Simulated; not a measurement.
## Ir(110) / 3 layers Rh(110) / Ir(110): resistance against film thickness

How does the resistance across the layers grow with the film in Ir(110) / 3 layers Rh(110) / Ir(110)?

Calculated with an electronic-structure code; plane-wave DFT, PBE, PAW files; ballistic transport by layer matching (Landauer), zero bias; PAW set soft_1.

Report form: the programs' logs are mostly left out.

## (1) The structure

The cell holds 16 atoms: 13 Ir and 3 Rh. Its edges and angles: a = 2.715 Å, b = 3.839 Å, c = 21.605 Å, α = 90.0°, β = 90.0°, γ = 90.0°. It derives from Ir and Rh. Regions: lead, 13 atoms (13 Ir); films, 3 atoms (3 Rh). The structure is stacked along c, and the current runs across the ab planes.

## (2) With 3 layers

The film is laid into the lead at the lead's in-plane lattice, and the cell closes on the lead's own image. The mesh across the current, 26×20, is finer than the density's, because channels open and close sharply across the zone. Energies from -1 to 1 eV in steps of 0.036 eV cover the slope of the Fermi function at 300 K, so the program can form a conductance.

The input, input.yaml:

```yaml
crystal:
  lattice:
    - [2.7148657757, 0.0, 0.0]
    - [0.0, 3.8394, 0.0]
    - [0.0, 0.0, 21.6045089334]
  atoms:
    - { symbol: Ir, position: [0.0, 0.0, 0.0314154997] }
    - { symbol: Ir, position: [0.5, 0.5, 0.0942464991] }
    - { symbol: Ir, position: [0.0, 0.0, 0.1570774985] }
    - { symbol: Ir, position: [0.5, 0.5, 0.2199084979] }
    - { symbol: Ir, position: [0.0, 0.0, 0.2827394973] }
    - { symbol: Ir, position: [0.5, 0.5, 0.3455704967] }
    - { symbol: Rh, position: [0.0, 0.0, 0.407518831] }
    - { symbol: Rh, position: [0.5, 0.5, 0.4685845003] }
    - { symbol: Rh, position: [0.0, 0.0, 0.5296501696] }
    - { symbol: Ir, position: [0.5, 0.5, 0.5915985039] }
    - { symbol: Ir, position: [0.0, 0.0, 0.6544295033] }
    - { symbol: Ir, position: [0.5, 0.5, 0.7172605027] }
    - { symbol: Ir, position: [0.0, 0.0, 0.7800915021] }
    - { symbol: Ir, position: [0.5, 0.5, 0.8429225015] }
    - { symbol: Ir, position: [0.0, 0.0, 0.9057535009] }
    - { symbol: Ir, position: [0.5, 0.5, 0.9685845003] }
kpoints:
  mp_grid: { grid: [14, 10, 2] }
hamiltonian:
  xc: pbe
  pseudopotentials: { kind: paw, paw: { folder: soft_1 } }
scf:
  occupations: { method: fermi_dirac, width: 0.1 }
output:
  transmission: { leads: [[0, 1]], kmesh: [26, 20], e_range: [-1.0, 1.0], de: 0.036 }
  write_potential: true
  write_density: true
  volumetric_format: npy
  elf: true
```

Started as:

```sh
> dft run input.yaml --threads 4 --pin off --max-ram 8192MiB --backend cpu --events-out ev --progress --plain --runs-dir out
```

Elapsed: 12 min, on 4 threads of Intel Xeon Platinum 8375C at 2.90GHz (Ice Lake), shared host; peak memory 2.6 GiB.

This step gave:

| Item | Value |
| --- | --- |
| free energy | -174387.8127 eV |
| energy at zero smearing | -174387.5386 eV |
| Fermi energy | 25.15 eV |
| cell area | 10.42 Å² |
| step of the lead's potential | 0.7 meV |
| ballistic conductance of the lead | 2.04e15 S/m² |
| estimated errors of the lead's conductance | 0, 4.4, 0.3 % (band edges, k-mesh, distance from neutral) |
| lead conductance per cell | 2.745 G₀ |
| conductance of the junction | 1.88e15 S/m² |
| junction conductance per cell | 2.525 G₀ |
| estimated errors of the junction's conductance | 0.1, 0, 4.1, 0.1, 0.2 % (energy step, band edges, k-mesh, leads' steps, distance from neutral) |
| area resistance that the stack adds (contact term taken off, spin by spin) | 0.04272 fΩ m² |

Per spin. Table of transmission, zone mean by energy, zero at the Fermi level:

```tsv
energy (eV)	transmission, zone mean
-1.000	2.24
-0.964	2.28
-0.892	2.33
-0.856	2.32
-0.784	2.29
-0.748	2.30
-0.676	2.33
-0.640	2.30
-0.568	2.36
-0.532	2.39
-0.460	2.42
-0.424	2.44
-0.352	2.47
-0.316	2.46
-0.244	2.49
-0.208	2.46
-0.136	2.49
-0.100	2.49
-0.028	2.52
0.008	2.53
0.044	2.55
0.080	2.55
0.116	2.51
0.188	2.50
0.224	2.47
0.296	2.53
0.332	2.52
0.404	2.49
0.440	2.49
0.512	2.47
0.548	2.46
0.620	2.40
0.656	2.41
0.728	2.36
0.764	2.29
0.836	2.15
0.872	2.04
0.944	1.82
0.980	1.75
```

Per spin. The open channels, zone mean, lead by energy, zero at the Fermi level:

```tsv
energy (eV)	open channels, zone mean, lead
-1.000	2.55
-0.964	2.57
-0.892	2.58
-0.856	2.51
-0.784	2.5
-0.748	2.49
-0.676	2.49
-0.640	2.5
-0.568	2.51
-0.532	2.54
-0.460	2.56
-0.424	2.58
-0.352	2.62
-0.316	2.61
-0.244	2.64
-0.208	2.60
-0.136	2.66
-0.100	2.65
-0.028	2.75
0.008	2.76
0.080	2.78
0.116	2.77
0.188	2.80
0.224	2.80
0.296	2.98
0.332	3.03
0.404	3.08
0.440	3.12
0.512	3.11
0.548	3.13
0.620	3.23
0.656	3.28
0.728	3.29
0.764	3.20
0.836	3.16
0.872	3.01
0.944	2.74
0.980	2.57
```

Transmission over k1 and k2. At 0.0080 eV from the Fermi level.

Ten even steps from '_' (0.00) to '@' (5.49):
```
______--**##++++++++++++**##**++++++++++++##**--____
______..**++######**++++++++++++++**######++**..____
________****######****++++++++++****######****______
____....----**************++**************----....__
__........------------**++++++**------------........
++++==....------------++++++++++------------....==++
******==..----------++++++**++++++----------..==****
%%==****..----------++++******++++----------..****==
@@@@%%**------------++++******++++------------**%%@@
@@@@@@****==------++++++******++++++------==****@@@@
@@@@%%**------------++++******++++------------**%%@@
%%==****..----------++++******++++----------..****==
******==..----------++++++**++++++----------..==****
++++==....------------++++++++++------------....==++
__........------------**++++++**------------........
____....----**************++**************----....__
________****######****++++++++++****######****______
______..**++######**++++++++++++++**######++**..____
______--**##++++++++++++**##**++++++++++++##**--____
______==**####--------****##****--------####**==____
```
Columns: k1 (b1) from -0.5 to 0.462; rows upwards: k2 (b2) from -0.5 to 0.45.

Open channels over k1 and k2. At 0.0080 eV from the Fermi level.

Values, 12 rows by 16 columns, each cell a mean:
```
0.00 0.49 3.63 3.57 3.40 3.40 3.06 3.37 3.60 3.14 3.22 3.40 3.42 3.78 2.58 0.00
0.00 0.22 2.22 3.85 4.00 4.00 3.69 3.20 3.08 3.29 3.91 4.00 3.98 3.71 0.97 0.08
0.23 0.91 1.22 2.69 2.80 2.80 3.08 3.63 3.15 3.68 2.80 2.80 2.80 2.15 1.06 0.75
4.00 3.29 1.37 1.92 2.00 2.00 2.72 3.00 3.25 2.97 2.37 2.00 2.00 1.54 2.05 3.77
5.14 4.31 2.51 1.95 2.00 2.00 2.97 3.49 3.92 3.22 2.55 2.00 2.00 1.72 3.57 4.40
6.00 5.69 3.78 2.86 2.00 2.28 3.08 3.85 4.00 3.60 2.78 2.05 2.09 3.38 4.40 6.00
5.69 5.02 3.03 2.02 2.00 2.00 2.85 3.62 4.00 3.23 2.46 2.00 2.00 2.09 4.00 5.20
4.25 3.69 1.83 1.92 2.00 2.00 3.09 3.12 3.57 3.11 2.65 2.00 2.00 1.54 2.75 3.92
1.83 1.77 1.00 1.92 2.00 2.00 2.37 3.23 3.00 3.22 2.00 2.00 2.00 1.54 1.18 2.05
0.00 0.46 1.78 3.91 4.00 4.00 3.91 3.60 3.23 3.66 4.00 4.00 4.00 3.45 0.94 0.23
0.00 0.31 3.08 3.57 3.80 3.80 3.25 3.12 3.20 3.08 3.52 3.80 3.77 3.68 1.85 0.00
0.00 0.62 4.00 3.88 2.77 2.40 2.68 3.85 4.00 3.51 2.40 2.40 3.26 4.00 3.08 0.00
```
Columns: k1 (b1) from -0.5 to 0.462; rows upwards: k2 (b2) from -0.5 to 0.45.

Valence density in the ca plane at fractional y = 0.000, with atoms of Ir and Rh within 0.2 Å of it. It is the smooth field of the valence electrons, not physical close to the nuclei.

Ten even steps from '0' (0 e/Å³) to '9' (14 e/Å³), each cell a mean:
```
25630001465100035530002685100158620003553000
12310000232000012310000232000023200001321000
00000000000000000000000000000000000000000000
00000000000000000000000000000000000000000000
00000000000000000000000000000000000000000000
01100000111000001100000111000011100000110000
24420001354100024420001463000036410002442000
36641001565200036630002796100169720003663000
```
Columns run along c (16.0 Å, from fractional 0.01 to 0.75 of the cell), rows up along a (2.7 Å). Atoms in or near the plane, at fractional coordinates: Ir at (0.03, 0.00), Ir at (0.16, 0.00), Ir at (0.28, 0.00), Rh at (0.41, 0.00), Rh at (0.53, 0.00), Ir at (0.65, 0.00).

ELF in the ca plane at fractional y = 0.000, with atoms of Ir and Rh within 0.2 Å of it. It is the smooth field of the valence electrons, not physical close to the nuclei.

Ten even steps from '0' (0.16) to '9' (0.75), each cell a mean:
```
66674225767522366673215898411489851237666322
56652113666411256652113676211267631125665211
23321001333100123321001222000022210012332100
12221001232100022220000111000011100002222000
12221001222100112221000111000011100011222100
35542112455311145541102454100145420114554111
67663224767522367663114887311378841136666322
65564225646523365563225998411489962236556422
```
Columns run along c (16.0 Å, from fractional 0.01 to 0.75 of the cell), rows up along a (2.7 Å). Atoms in or near the plane, at fractional coordinates: Ir at (0.03, 0.00), Ir at (0.16, 0.00), Ir at (0.28, 0.00), Rh at (0.41, 0.00), Rh at (0.53, 0.00), Ir at (0.65, 0.00).

Electrostatic potential energy in the ca plane at fractional y = 0.000, with atoms of Ir and Rh within 0.2 Å of it. With pseudopotentials it is smooth inside the atoms' cores, unlike the true potential.

Ten even steps from '0' (-55 eV) to '9' (28 eV), each cell a mean:
```
30026985101489730027985101699620148973003798
63358997434799853358997434899853479985335899
87789999877999987789999878999987899998778999
99999999999999999999999999999999999999999999
98899999888999998899999989999998999999889999
75468998645899975579998656899865689997557999
41137996212589741137995212699631258984113799
20016984100489620027984001588510048972002698
```
Columns run along c (16.0 Å, from fractional 0.01 to 0.75 of the cell; values clipped at the 3rd and 97th percentile), rows up along a (2.7 Å). Atoms in or near the plane, at fractional coordinates: Ir at (0.03, 0.00), Ir at (0.16, 0.00), Ir at (0.28, 0.00), Rh at (0.41, 0.00), Rh at (0.53, 0.00), Ir at (0.65, 0.00).

The lead's potential steps by 0.7 meV from period to period, small in itself. The program estimates the junction's conductance to 4.1 % from the k-mesh, 0.2 % from the leads' distance from neutral and 0.1 % from their steps.

By hand: 1/G − 1/G_lead = 1/1.877 − 1/2.040 = 0.0426 fΩ m² with G in 10¹⁵ S/m².

## (3) With 5 layers, k-mesh 14×10×1, film layers 5

The stack now holds 5 film layers; the k-mesh follows the cell, and the energies span -0.27 to 0.27 eV.

System of this step: Ir(110) / 5 layers Rh(110) / Ir(110). The cell holds 18 atoms: 13 Ir and 5 Rh. Cell: a = 2.715 Å, b = 3.839 Å, c = 24.243 Å, α = 90.0°, β = 90.0°, γ = 90.0°. It derives from Ir and Rh. Regions: lead, 13 atoms (13 Ir); films, 5 atoms (5 Rh). The structure is stacked along c, and the current runs across the ab planes.

The input, input.yaml:

```yaml
crystal:
  lattice:
    - [2.7148657757, 0.0, 0.0]
    - [0.0, 3.8394, 0.0]
    - [0.0, 0.0, 24.2430965277]
  atoms:
    - { symbol: Ir, position: [0.0, 0.0, 0.0279962769] }
    - { symbol: Ir, position: [0.5, 0.5, 0.0839888308] }
    - { symbol: Ir, position: [0.0, 0.0, 0.1399813846] }
    - { symbol: Ir, position: [0.5, 0.5, 0.1959739385] }
    - { symbol: Ir, position: [0.0, 0.0, 0.2519664923] }
    - { symbol: Ir, position: [0.5, 0.5, 0.3079590462] }
    - { symbol: Rh, position: [0.0, 0.0, 0.3631650031] }
    - { symbol: Rh, position: [0.5, 0.5, 0.4175843631] }
    - { symbol: Rh, position: [0.0, 0.0, 0.4720037231] }
    - { symbol: Rh, position: [0.5, 0.5, 0.5264230831] }
    - { symbol: Rh, position: [0.0, 0.0, 0.580842443] }
    - { symbol: Ir, position: [0.5, 0.5, 0.6360484] }
    - { symbol: Ir, position: [0.0, 0.0, 0.6920409538] }
    - { symbol: Ir, position: [0.5, 0.5, 0.7480335077] }
    - { symbol: Ir, position: [0.0, 0.0, 0.8040260615] }
    - { symbol: Ir, position: [0.5, 0.5, 0.8600186154] }
    - { symbol: Ir, position: [0.0, 0.0, 0.9160111692] }
    - { symbol: Ir, position: [0.5, 0.5, 0.9720037231] }
kpoints:
  mp_grid: { grid: [14, 10, 1] }
hamiltonian:
  xc: pbe
  pseudopotentials: { kind: paw, paw: { folder: soft_1 } }
scf:
  occupations: { method: fermi_dirac, width: 0.1 }
output:
  transmission:
    leads: [[0, 1]]
    kmesh: [26, 20]
    e_range: [-0.27, 0.27]
    de: 0.036
  write_potential: true
  write_density: true
  volumetric_format: npy
```

The job ended after 5.3 min (4 threads; peak memory 2.2 GiB; 18 min of CPU time).

This step gave:

```yaml
free_energy: -187193.7300 eV
energy_at_zero_smearing: -187193.4269 eV
fermi_energy: 24.83 eV
step_of_the_lead_s_potential: 1.6 meV
ballistic_conductance_of_the_lead: 2.03e15 S/m²
estimated_errors_of_the_lead_s_conductance: 0, 4.4, 0.7 % (band edges, k-mesh, distance from neutral)
lead_conductance_per_cell: 2.733 G₀
conductance_of_the_junction: 1.83e15 S/m²
junction_conductance_per_cell: 2.462 G₀
estimated_errors_of_the_junction_s_conductance: 0, 0.1, 4, 0.3, 0.3 % (energy step, band edges, k-mesh, leads' steps, distance from neutral)
area_resistance_that_the_stack_adds_contact_term_taken_off_spin_by_spin: 0.05407 fΩ m²
```

Per spin. Transmission, zone mean against energy, zero at the Fermi level:

```tsv
energy (eV)	transmission, zone mean
-0.270	2.43
-0.234	2.41
-0.198	2.41
-0.162	2.45
-0.126	2.44
-0.090	2.42
-0.054	2.44
-0.018	2.47
0.018	2.47
0.054	2.47
0.090	2.48
0.126	2.46
0.162	2.44
0.198	2.48
0.234	2.48
0.270	2.52
```

The conductance of the junction is 1.8e15 S/m², 2.5 % under the 1.9e15 S/m² of the last finished run, within the error estimates, leads' steps apart, of 4.1 and 4 %.

## (4) With 6 layers, k-mesh 14×10×1, film layers 6

The stack now holds 6 film layers; the k-mesh follows the cell, and the energies span -0.27 to 0.27 eV.

System of this step: Ir(110) / 6 layers Rh(110) / Ir(110). The cell holds 18 atoms: 12 Ir and 6 Rh. Its edges and angles: a = 2.715 Å, b = 3.839 Å, c = 24.205 Å, α = 90.0°, β = 90.0°, γ = 90.0°. It derives from Ir and Rh. Regions: lead, 12 atoms (12 Ir); films, 6 atoms (6 Rh). The structure is stacked along c, and the current runs across the ab planes.

input.yaml, the sections that differ from step 3:

```yaml
crystal:
  lattice:
    - [2.7148657757, 0.0, 0.0]
    - [0.0, 3.8394, 0.0]
    - [0.0, 0.0, 24.204957437]
  atoms:
    - { symbol: Ir, position: [0.0, 0.0, 0.0280403899] }
    - { symbol: Ir, position: [0.5, 0.5, 0.0841211697] }
    - { symbol: Ir, position: [0.0, 0.0, 0.1402019495] }
    - { symbol: Ir, position: [0.5, 0.5, 0.1962827293] }
    - { symbol: Ir, position: [0.0, 0.0, 0.2523635091] }
    - { symbol: Ir, position: [0.5, 0.5, 0.3084442888] }
    - { symbol: Rh, position: [0.0, 0.0, 0.3637372323] }
    - { symbol: Rh, position: [0.5, 0.5, 0.4182423394] }
    - { symbol: Rh, position: [0.0, 0.0, 0.4727474465] }
    - { symbol: Rh, position: [0.5, 0.5, 0.5272525535] }
    - { symbol: Rh, position: [0.0, 0.0, 0.5817576606] }
    - { symbol: Rh, position: [0.5, 0.5, 0.6362627677] }
    - { symbol: Ir, position: [0.0, 0.0, 0.6915557112] }
    - { symbol: Ir, position: [0.5, 0.5, 0.7476364909] }
    - { symbol: Ir, position: [0.0, 0.0, 0.8037172707] }
    - { symbol: Ir, position: [0.5, 0.5, 0.8597980505] }
    - { symbol: Ir, position: [0.0, 0.0, 0.9158788303] }
    - { symbol: Ir, position: [0.5, 0.5, 0.9719596101] }
# kpoints, hamiltonian, scf, output: as in step 3
```

The job ended after 5.5 min (4 threads; peak memory 2.2 GiB).

This step gave:

```yaml
free_energy: -181659.8306 eV
energy_at_zero_smearing: -181659.5203 eV
fermi_energy: 24.65 eV
step_of_the_lead_s_potential: 15.5 meV
estimated_errors_of_the_lead_s_conductance: 0, 4.4, 0.6 % (band edges, k-mesh, distance from neutral)
conductance_of_the_junction: 1.85e15 S/m²
junction_conductance_per_cell: 2.484 G₀
estimated_errors_of_the_junction_s_conductance: 0, 0.1, 4, 3.2, 0.1 % (energy step, band edges, k-mesh, leads' steps, distance from neutral)
area_resistance_that_the_stack_adds_contact_term_taken_off_spin_by_spin: 0.04937 fΩ m²
```

Per spin. The transmission, zone mean by energy, zero at the Fermi level:

```tsv
energy (eV)	transmission, zone mean
-0.270	2.44
-0.234	2.44
-0.198	2.41
-0.162	2.46
-0.126	2.46
-0.090	2.45
-0.054	2.47
-0.018	2.49
0.018	2.48
0.054	2.50
0.090	2.48
0.126	2.45
0.162	2.42
0.198	2.43
0.234	2.42
0.270	2.45
```

The conductance of the junction is 1.8e15 S/m², 0.88 % over the 1.8e15 S/m² of the last finished run, within the error estimates, leads' steps apart, of 4 and 4 %.

(Continued in part 2 of 2.)

[Logs are printed without paths, hosts, clocks, repeated set-up lines and the standing remarks that a program may print on its own settings, such as how far it seeks lower states.]

[Hosts, paths, dates, database ids (printed as entryN), source tags and the programs' standing remarks are cut or masked in the printed files.]
